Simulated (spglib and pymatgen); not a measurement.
# NaTeH6O6F in R3

```cif
data_H18F3Na3O18Te3
_chemical_formula_sum 'Na3 Te3 H18 O18 F3'
_space_group_name_H-M_alt 'R3 :H'
_space_group_IT_number 146
_space_group_name_Hall 'R 3'
_cell_length_a 6.10343
_cell_length_b 6.10343
_cell_length_c 13.47559
_cell_angle_alpha 90.000
_cell_angle_beta 90.000
_cell_angle_gamma 120.000
loop_
_atom_site_label
_atom_site_type_symbol
_atom_site_symmetry_multiplicity
_atom_site_Wyckoff_symbol
_atom_site_fract_x
_atom_site_fract_y
_atom_site_fract_z
_atom_site_occupancy
Na1 Na 3 a 0.00000 0.00000 0.62378 1
Te1 Te 3 a 0.00000 0.00000 0.99718 1
H1 H 9 b 0.35368 0.20756 0.19109 1
H2 H 9 b 0.11360 0.40821 0.08758 1
O1 O 9 b 0.39148 0.31636 0.25157 1
O2 O 9 b 0.28694 0.05013 0.07912 1
F1 F 3 a 0.00000 0.00000 0.44386 1
```

### Question
Can this crystal be polar, piezoelectric or chiral, and how many independent tensor components has it?

### Answer
| Item | Result |
|---|---|
| Point group | 3 |
| Centre of inversion | no |
| Chiral (Sohncke) group | yes |
| Spontaneous polarisation | allowed, components z |
| Dielectric tensor | 2 independent; non-zero ε11, ε22, ε33 |
| Piezoelectric tensor | 6 independent; non-zero d11, d12, d14, d15, d16, d21, d22, d24, d25, d26, d31, d32, d33 |
| Elastic tensor | 7 independent; non-zero C11, C12, C13, C14, C15, C22, C23, C24, C25, C33, C44, C46, C55, C56, C66 |

(Cartesian frame: a along x, b in the xy plane; Voigt indices.)

Coordinates from mp-633158 of the Materials Project (computed, not measured). By spglib and pymatgen, symprec 0.01 Å.
